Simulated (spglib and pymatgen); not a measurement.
Simulated powder pattern, Co Kα, λ = 1.79026 Å (kinematic, ideal powder, no thermal factors, no anomalous dispersion; the 14 strongest lines at most, above 1 %, up to 2θ = 90°):

| 2θ (°) | I/Imax (%) |
|---|---|
| 29.63 | 28 |
| 32.86 | 62 |
| 38.80 | 100 |
| 38.85 | 98 |
| 41.21 | 33 |
| 44.38 | 60 |
| 50.68 | 14 |
| 52.69 | 34 |
| 52.82 | 17 |
| 56.22 | 13 |
| 57.83 | 27 |
| 68.90 | 18 |
| 75.69 | 24 |
| 77.91 | 13 |

### Question
Which structure gives this pattern?
A) Ag2S, P2₁2₁2₁ (No. 19), a = 4.3335 Å, b = 6.9326 Å, c = 7.2969 Å, α = β = γ = 90.00°
B) Ag2S, P2₁/m (No. 11), a = 4.2218 Å, b = 7.4048 Å, c = 4.2336 Å, α = γ = 90.00°, β = 111.80°
C) Ag2S, P2₁/c (No. 14), a = 4.5544 Å, b = 7.0211 Å, c = 9.3436 Å, α = γ = 90.00°, β = 117.39°
D) Ag2S, P2₁/c (No. 14), a = 4.3611 Å, b = 7.4018 Å, c = 8.1496 Å, α = γ = 90.00°, β = 110.39°

### Answer
B, Ag2S, P2₁/m (No. 11), a = 4.2218 Å, b = 7.4048 Å, c = 4.2336 Å, α = γ = 90.00°, β = 111.80°

Other candidates: Ag2S, DFT-relaxed, Materials Project mp-1095694; Ag2S, DFT-relaxed, Materials Project mp-1102900; Ag2S, DFT-relaxed, Materials Project mp-610517.

The structure is the DFT-relaxed one (GGA, GGA+U or r2SCAN) of Materials Project entry mp-556225. By spglib and pymatgen, symprec 0.01 Å.
